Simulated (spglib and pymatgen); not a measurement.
```cif
data_Mo2Nb2O8
_chemical_formula_sum 'Nb2 Mo2 O8'
_space_group_name_H-M_alt 'Cmmm'
_space_group_IT_number 65
_space_group_name_Hall '-C 2 2'
_cell_length_a 6.69294
_cell_length_b 6.77941
_cell_length_c 3.14577
_cell_angle_alpha 90.000
_cell_angle_beta 90.000
_cell_angle_gamma 90.000
loop_
_space_group_symop_operation_xyz
  'x, y, z'
  '-x, -y, -z'
  '-x, -y, z'
  'x, y, -z'
  'x, -y, -z'
  '-x, y, z'
  '-x, y, -z'
  'x, -y, z'
  'x+1/2, y+1/2, z'
  '-x+1/2, -y+1/2, -z'
  '-x+1/2, -y+1/2, z'
  'x+1/2, y+1/2, -z'
  'x+1/2, -y+1/2, -z'
  '-x+1/2, y+1/2, z'
  '-x+1/2, y+1/2, -z'
  'x+1/2, -y+1/2, z'
loop_
_atom_site_label
_atom_site_type_symbol
_atom_site_symmetry_multiplicity
_atom_site_Wyckoff_symbol
_atom_site_fract_x
_atom_site_fract_y
_atom_site_fract_z
_atom_site_occupancy
Nb1 Nb 2 c 0.00000 0.50000 0.50000 1
Mo1 Mo 2 a 0.00000 0.00000 0.00000 1
O1 O 4 h 0.30159 0.50000 0.50000 1
O2 O 4 i 0.00000 0.30236 0.00000 1
```

Question: How many optical modes are there at Γ, of which symmetry, and which show in IR and Raman spectra?

Answer: Point group mmm, 6 atoms in the primitive cell, 18 modes. Γ = 2Ag + 2B1g + B2g + B3g + 4B1u + 4B2u + 4B3u. Acoustic: B1u + B2u + B3u. IR active: 3B1u + 3B2u + 3B3u. Raman active: 2Ag + 2B1g + B2g + B3g. Silent: none. (Labels as in phonopy's character tables, standard setting.)

Coordinates from mp-1220430 of the Materials Project (computed, not measured). Worked out with spglib and pymatgen to 0.01 Å.
